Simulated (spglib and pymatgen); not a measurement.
**Ti2Cr3Si: a form to analyse**

A powder of Ti2Cr3Si is hexagonal.

Simulated powder pattern, Fe Kα, λ = 1.93735 Å (kinematic, ideal powder, no thermal factors, no anomalous dispersion; the 18 strongest lines at most, above 1 %, up to 2θ = 90°):

| 2θ (°) | I/Imax (%) |
|---|---|
| 27.85 | 19 |
| 30.41 | 8.2 |
| 39.15 | 6.7 |
| 47.62 | 15 |
| 50.89 | 81 |
| 55.57 | 19 |
| 56.07 | 83 |
| 57.53 | 21 |
| 57.56 | 100 |
| 63.29 | 15 |
| 64.65 | 5.7 |
| 72.25 | 6.7 |
| 82.90 | 4.5 |
| 84.14 | 2.8 |
| 88.74 | 2.5 |

**Question.** Assign Miller indices and find the cell.

**Answer.** Centring P, a = b = 4.7987 Å, c = 8.0515 Å, α = β = 90.00°, γ = 120.00°. Lines: 27.85° (0002), 30.41° (1 0 -1 1), 39.15° (1 0 -1 2), 47.62° (1 1 -2 0), 50.89° (1 0 -1 3), 55.57° (2 0 -2 0), 56.07° (1 1 -2 2), 57.53° (0004), 57.56° (2 0 -2 1), 63.29° (2 0 -2 2), 64.65° (1 0 -1 4), 72.25° (2 0 -2 3), 82.90° (2 1 -3 2), 84.14° (2 0 -2 4), 88.74° (3 0 -3 0). The structure behind the pattern has space group P6₃/mmc (No. 194); the lines alone need not fix it.

The structure is the DFT-relaxed one (GGA, GGA+U or r2SCAN) of Materials Project entry mp-1217151. By spglib and pymatgen, symprec 0.01 Å.
